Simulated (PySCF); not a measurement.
Excitations are Tamm–Dancoff values on a coarser integration grid. The basis has no diffuse functions, so Rydberg states are missing or too high.

Cartesian coordinates (Å):
SMILES: O=C/N=C/O
```xyz
8

O     -1.9319     0.1393    -0.8189
C     -1.4281    -0.1925     0.2215
N     -0.0679    -0.4150     0.4325
C      0.7383     0.3092    -0.2262
O      2.0455     0.1353    -0.1786
H     -2.0275    -0.3960     1.1243
H      0.4503     1.1418    -0.8688
H      2.2194    -0.6280     0.3928
```
Charge 0, spin multiplicity 1.

### Question
Estimate the total energy, S1 excitation (TDA) and S1–T1 gap (TDA) that PBE-D3(BJ)/def2-TZVP // PBE0-D4/def2-TZVP run with PySCF returns for this input.

### Answer

```yaml
total_energy: -283.0158 Ha
S1 excitation (TDA): 3.83 eV
S1–T1 gap (TDA): 0.40 eV
```
